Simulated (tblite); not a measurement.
HNa, singlet, at a GFN2-xTB geometry (such geometries of metal compounds can be far from the true shape); IPEA1-xTB (tblite 0.6.0).

Here is a job for tblite.
```
$ tblite run mol.xyz --method ipea1 --charge 0 --spin 0 --json tblite.json --no-restart

# file mol.xyz
2

Na    -0.00000000    -0.00000000    -0.13034799
H      0.00000000     0.00000000     1.43382793
```

Output, abridged:

```
xTB calculator
 | screened Coulomb repulsion
 | Coulomb electrostatics
 |  * isotropic Klopman-Ohno-Mataga-Nishimoto electrostatics
 |  * onsite third-order electrostatics
 | DFT-D3(BJ) dispersion correction

halogen bonding energy    0.0000000000000E+00 Eh
repulsion energy          8.8822081533117E-03 Eh
dispersion energy        -9.0227297469574E-05 Eh
number of electrons       2.0000000000000E+00 e
integral cutoff           4.0000000000000E+01 bohr

------------------------------------------------------------
  cycle        total energy    energy error   density error
------------------------------------------------------------
      1    -0.8106739423133  -8.1946592E-01   4.5823548E-01
      2    -0.8246608840905  -1.3986942E-02   1.9321649E-01
      3    -0.8267618349049  -2.1009508E-03   2.7643376E-02
      4    -0.8267992304513  -3.7395546E-05   1.3442401E-02
      5    -0.8268129776331  -1.3747182E-05   5.8839783E-04
      6    -0.8268130048735  -2.7240463E-08   8.9514922E-05
      7    -0.8268130052507  -3.7720715E-10   1.8718510E-06
------------------------------------------------------------

electronic energy        -8.3560498610658E-01 Eh
total energy             -8.2681300525074E-01 Eh

Post processing:
 | Mayer-Wiberg bond orders

[Info] JSON dump of results written to 'tblite.json'
```
